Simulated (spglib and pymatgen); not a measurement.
# Nd(NiSb)2 in P4/nmm

Space group P4/nmm, origin choice 1 (No. 129); a = 4.460 Å, b = 4.460 Å, c = 9.927 Å, α = 90.00°, β = 90.00°, γ = 90.00°

| atom | site | symmetry | x | y | z |
|---|---|---|---|---|---|
| Nd | 2c | 4mm | 0.5000 | 0.0000 | 0.2382 |
| Ni | 2c | 4mm | 0.0000 | 0.5000 | 0.3775 |
| Ni | 2a | -4m2 | 0.0000 | 0.0000 | 0.0000 |
| Sb | 2c | 4mm | 0.0000 | 0.5000 | 0.1258 |
| Sb | 2b | -4m2 | 0.5000 | 0.5000 | 0.5000 |

**Question.** Expand the sites to the full conventional cell.

**Answer.** 10 atoms, in fractional coordinates:

```tsv
atom	x	y	z
Nd	0.0000	0.5000	0.7618
Nd	0.5000	0.0000	0.2382
Ni	0.0000	0.5000	0.3775
Ni	0.5000	0.0000	0.6225
Ni	0.0000	0.0000	0.0000
Ni	0.5000	0.5000	0.0000
Sb	0.0000	0.5000	0.1258
Sb	0.5000	0.0000	0.8742
Sb	0.0000	0.0000	0.5000
Sb	0.5000	0.5000	0.5000
```

The structure is the DFT-relaxed one (GGA, GGA+U or r2SCAN) of Materials Project entry mp-976380. Analysis: spglib and pymatgen, 0.01 Å.
